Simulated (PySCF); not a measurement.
Gas-phase reaction: 4 B(CH3)3 + C3H4 (cyclic) = 4 B + 5 C3H8

Energies from PySCF, thermal terms from the rigid-rotor harmonic-oscillator model, ideal gas at 1 bar. † marks an energy on the PBE0/def2-TZVP geometry and frequencies; other levels use their own. MP2 freezes the core. 6-31G* has spherical d functions here. Open shells (unrestricted): B (multiplicity 2, electronic degeneracy 6); the rest are closed-shell singlets. Spin-orbit splitting is ignored; it lowers the true energy and changes the entropy of B. B3LYP is the form with VWN-RPA correlation. Methyl groups turn as free rotors in B(CH3)3. MP2 isn't extrapolated to the basis-set limit; its ΔH°(298 K) is 1956.8 kJ in def2-SVP and 1982.9 kJ in def2-TZVPP. The harmonic model lacks anharmonicity and excited electronic states, which grow with temperature; levels with a mode under 35 cm⁻¹ are left out. Internal rotation in C3H8 is treated as a harmonic vibration of one conformer, which makes the entropy rough.

ΔH° and ΔS° at 298 K: B3LYP/6-31G* 1926 kJ, 444 J/K; HF/6-31G* 1580 kJ, 444 J/K; M06-2X/def2-TZVP† 2010 kJ, 443 J/K; MP2/def2-SVP† 1957 kJ, 443 J/K.

Question: With the heat capacities included, give log10 K (1 bar) at 500, 1200, 1600, 2000, 2500 K from B3LYP/6-31G*, HF/6-31G*, M06-2X/def2-TZVP†, MP2/def2-SVP†.

Answer: 
| T (K) | B3LYP/6-31G* | HF/6-31G* | M06-2X/def2-TZVP† | MP2/def2-SVP† |
|---|---|---|---|---|
| 500 | -178.0 | -141.7 | -186.8 | -181.2 |
| 1200 | -60.3 | -45.2 | -64.0 | -61.7 |
| 1600 | -39.2 | -27.8 | -42.0 | -40.3 |
| 2000 | -26.4 | -17.3 | -28.7 | -27.3 |
| 2500 | -16.2 | -8.9 | -18.0 | -16.9 |
